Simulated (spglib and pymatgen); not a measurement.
An unreduced description of a crystal follows.

```yaml
crystal:
  lattice:
    - [11.14046, 0.79242, 1.13288]
    - [4.46698, 4.38262, -3.22785]
    - [-12.24463, 5.22839, 5.51384]
  atoms:
    - { symbol: Li, position: [0.54708, 0.75071, 0.36436] }
    - { symbol: Li, position: [0.37948, 0.73801, 0.92166] }
    - { symbol: Li, position: [0.50908, 0.31351, 0.86436] }
    - { symbol: Li, position: [0.77868, 0.31351, 0.63396] }
    - { symbol: Li, position: [0.94628, 0.32621, 0.07666] }
    - { symbol: Li, position: [0.81668, 0.27551, 0.13396] }
    - { symbol: Li, position: [0.77868, 0.78871, 0.63396] }
    - { symbol: Li, position: [0.79128, 0.32621, 0.42166] }
    - { symbol: Li, position: [0.54708, 0.27551, 0.36436] }
    - { symbol: Li, position: [0.53448, 0.73801, 0.57666] }
    - { symbol: Li, position: [0.50908, 0.78871, 0.86436] }
    - { symbol: Li, position: [0.81668, 0.75071, 0.13396] }
    - { symbol: N, position: [0.33168, 0.07951, 0.21536] }
    - { symbol: N, position: [0.99408, 0.98471, 0.78296] }
    - { symbol: N, position: [0.44578, 0.99601, 0.47996] }
    - { symbol: N, position: [0.30968, 0.60621, 0.72006] }
    - { symbol: N, position: [0.87998, 0.60021, 0.51836] }
    - { symbol: N, position: [0.84158, 0.06821, 0.97996] }
    - { symbol: N, position: [0.01608, 0.45801, 0.27826] }
    - { symbol: N, position: [0.89928, 0.07951, 0.28296] }
    - { symbol: N, position: [0.87998, 0.06821, 0.51836] }
    - { symbol: N, position: [0.42648, 0.98471, 0.71536] }
    - { symbol: N, position: [0.44578, 0.46401, 0.47996] }
    - { symbol: N, position: [0.48418, 0.99601, 0.01836] }
    - { symbol: N, position: [0.45788, 0.45801, 0.22006] }
    - { symbol: N, position: [0.86788, 0.60621, 0.77826] }
    - { symbol: N, position: [0.84158, 0.60021, 0.97996] }
    - { symbol: N, position: [0.48418, 0.46401, 0.01836] }
    - { symbol: Sr, position: [0.65108, 0.28981, 0.74506] }
    - { symbol: Sr, position: [0.16288, 0.27191, 0.49916] }
    - { symbol: Sr, position: [0.16288, 0.79231, 0.49916] }
    - { symbol: Sr, position: [0.16288, 0.27191, 0.99916] }
    - { symbol: Sr, position: [0.15928, 0.28981, 0.75326] }
    - { symbol: Sr, position: [0.16648, 0.77441, 0.24506] }
    - { symbol: Sr, position: [0.67468, 0.77441, 0.25326] }
    - { symbol: Sr, position: [0.16288, 0.79231, 0.99916] }
    - { symbol: Ta, position: [0.01468, 0.81781, 0.63666] }
    - { symbol: Ta, position: [0.58608, 0.24641, 0.13666] }
    - { symbol: Ta, position: [0.31108, 0.24641, 0.36166] }
    - { symbol: Ta, position: [0.73968, 0.81781, 0.86166] }
```

Task: Determine the space group and list the independent atoms.

Result: Orthorhombic, point group mmm, Pearson symbol oP40; the primitive cell holds 40 atoms. Sites, in one of the equivalent choices of origin:

Space group Pnnm (No. 58); a = 8.7430 Å, b = 9.0359 Å, c = 7.0413 Å, α = β = γ = 90.00°

```tsv
atom	site	symmetry	x	y	z
Li	8h	1	0.0190	0.3652	0.2376
Li	4g	..m	0.2059	0.4225	0.0000
Sr	4g	..m	0.2423	0.7541	0.0000
Sr	4e	..2	0.0000	0.0000	0.2602
Ta	4g	..m	0.2857	0.1375	0.0000
N	8h	1	0.3021	0.0192	0.2340
N	4g	..m	0.0741	0.2209	0.0000
N	4g	..m	0.4526	0.2838	0.0000
```

Structure: Materials Project mp-541569, relaxed with DFT. By spglib and pymatgen, symprec 0.01 Å.
